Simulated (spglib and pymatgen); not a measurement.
## Dy(MnSn)6 in P6/mmm

Space group P6/mmm (No. 191); a = b = 5.684 Å, c = 9.168 Å, α = β = 90.00°, γ = 120.00°

```tsv
atom	site	symmetry	x	y	z
Dy	1a	6/mmm	0.0000	0.0000	0.0000
Mn	6i	2mm	0.5000	0.5000	0.2467
Sn	2c	-6m2	0.3333	0.6667	0.0000
Sn	2d	-6m2	0.3333	0.6667	0.5000
Sn	2e	6mm	0.0000	0.0000	0.3354
```

### Question
Decompose the zone-centre vibrations into irreducible representations and say which are IR or Raman active.

### Answer
Point group 6/mmm, 13 atoms in the primitive cell, 39 modes. Γ = 2A1g + 3B1g + B2g + 3E1g + 3E2g + 5A2u + B1u + B2u + 6E1u + E2u. Acoustic: A2u + E1u. IR active: 4A2u + 5E1u. Raman active: 2A1g + 3E1g + 3E2g. Silent: 3B1g + B2g + B1u + B2u + E2u. (Labels as in phonopy's character tables, standard setting.)

### Question
Which tensor components does the point group allow?

### Answer
| Quantity | Value |
|---|---|
| Point group | 6/mmm |
| Centre of inversion | yes |
| Chiral (Sohncke) group | no |
| Spontaneous polarisation | forbidden |
| Dielectric tensor | 2 independent; non-zero ε11, ε22, ε33 |
| Piezoelectric tensor | all zero |
| Elastic tensor | 5 independent; non-zero C11, C12, C13, C22, C23, C33, C44, C55, C66 |

(Cartesian frame: a along x, b in the xy plane; Voigt indices.)

Coordinates from mp-1105051 of the Materials Project (computed, not measured). By spglib and pymatgen, symprec 0.01 Å.
